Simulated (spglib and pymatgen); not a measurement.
# CrCuSe2 in R3m

```cif
data_Cr3Cu3Se6
_chemical_formula_sum 'Cr3 Cu3 Se6'
_space_group_name_H-M_alt 'R3m :H'
_space_group_IT_number 160
_space_group_name_Hall 'R 3 -2"'
_cell_length_a 3.74844
_cell_length_b 3.74844
_cell_length_c 19.10642
_cell_angle_alpha 90.000
_cell_angle_beta 90.000
_cell_angle_gamma 120.000
loop_
_atom_site_label
_atom_site_type_symbol
_atom_site_symmetry_multiplicity
_atom_site_Wyckoff_symbol
_atom_site_fract_x
_atom_site_fract_y
_atom_site_fract_z
_atom_site_occupancy
Cr1 Cr 3 a 0.00000 0.00000 0.99936 1
Cu1 Cu 3 a 0.00000 0.00000 0.14279 1
Se1 Se 3 a 0.00000 0.00000 0.26533 1
Se2 Se 3 a 0.00000 0.00000 0.74452 1
```

Problem. Do the factor-group analysis of the Γ-point phonons.

Solution. Point group 3m, 4 atoms in the primitive cell, 12 modes. Γ = 4A1 + 4E. Acoustic: A1 + E. IR active: 3A1 + 3E. Raman active: 3A1 + 3E. Silent: none. (Labels as in phonopy's character tables, standard setting.)

Structure: Materials Project mp-568587, relaxed with DFT. Analysis: spglib and pymatgen, 0.01 Å.
